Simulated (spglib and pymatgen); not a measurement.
```
CELL_PARAMETERS angstrom
      3.14528     0.00000     0.00000
     -1.57264     2.72389     0.00000
      0.00000     0.00000     5.09689
ATOMIC_POSITIONS crystal
  Al 0.00000 0.00000 0.99926
  Ga 0.66667 0.33333 0.49717
  N  0.66667 0.33333 0.11180
  N  0.00000 0.00000 0.62816
```

### Question
Reduce this cell to its standard setting and name the space group.

### Answer
Trigonal, point group 3m, Pearson symbol hP4; the primitive cell holds 4 atoms. Sites, in one of the equivalent choices of origin:

Space group P3m1 (No. 156); a = b = 3.1453 Å, c = 5.0969 Å, α = β = 90.00°, γ = 120.00°

```csv
atom,site,symmetry,x,y,z
Al,1a,3m.,0.0000,0.0000,0.9993
Ga,1c,3m.,0.6667,0.3333,0.4972
N,1c,3m.,0.6667,0.3333,0.1118
N,1a,3m.,0.0000,0.0000,0.6282
```

Structure: Materials Project mp-1228894, relaxed with DFT. (spglib and pymatgen; tolerance 0.01 Å.)
